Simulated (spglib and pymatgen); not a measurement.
**Sr2TiMoO6 in I4/m**

Space group I4/m (No. 87); a = b = 5.674 Å, c = 7.974 Å, α = β = γ = 90.00°

```
atom  site  symmetry       x       y       z
----  ----  --------  ------  ------  ------
Sr      4d      -4..  0.0000  0.5000  0.2500
Ti      2b     4/m..  0.0000  0.0000  0.5000
Mo      2a     4/m..  0.0000  0.0000  0.0000
O       8h       m..  0.2792  0.2357  0.0000
O       4e       4..  0.0000  0.0000  0.2526
```

State what symmetry allows for the dielectric, piezoelectric and elastic tensors.


- Point group = 4/m
- Centre of inversion = yes
- Chiral (Sohncke) group = no
- Spontaneous polarisation = forbidden
- Dielectric tensor = 2 independent; non-zero ε11, ε22, ε33
- Piezoelectric tensor = all zero
- Elastic tensor = 7 independent; non-zero C11, C12, C13, C16, C22, C23, C26, C33, C44, C55, C66

(Cartesian frame: a along x, b in the xy plane; Voigt indices.)

Coordinates from mp-1078580 of the Materials Project (computed, not measured). Worked out with spglib and pymatgen to 0.01 Å.
